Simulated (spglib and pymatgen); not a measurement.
This cell was written in a non-standard basis with a shifted origin.

```
CELL_PARAMETERS angstrom
      3.35191    -3.91249    -0.36155
     -1.01515    -3.53197    -3.09241
      8.09998    -3.52981    -2.35728
ATOMIC_POSITIONS crystal
  F  0.67715 0.59380 0.39103
  F  0.07266 0.40550 0.92976
  F  0.86545 0.73028 0.53336
  F  0.88436 0.26901 0.78742
  F  0.42309 0.12668 0.25454
  F  0.32672 0.87262 0.06624
  Mg 0.87491 0.99965 0.66039
  Ni 0.37491 0.49965 0.16039
```

Question: What is the symmetry of this crystal? Give space group, standard cell and sites.

Answer: Trigonal, point group -3, Pearson symbol hR8; the primitive cell holds 8 atoms. Sites, in one of the equivalent choices of origin:

Space group R-3, hexagonal axes (No. 148); a = b = 4.8029 Å, c = 13.0712 Å, α = β = 90.00°, γ = 120.00°

```csv
atom,site,symmetry,x,y,z
Mg,3b,-3.,0.0000,0.0000,0.5000
Ni,3a,-3.,0.0000,0.0000,0.0000
F,18f,1,0.3725,0.0239,0.2545
```

Coordinates from mp-1409292 of the Materials Project (computed, not measured). (spglib and pymatgen; tolerance 0.01 Å.)
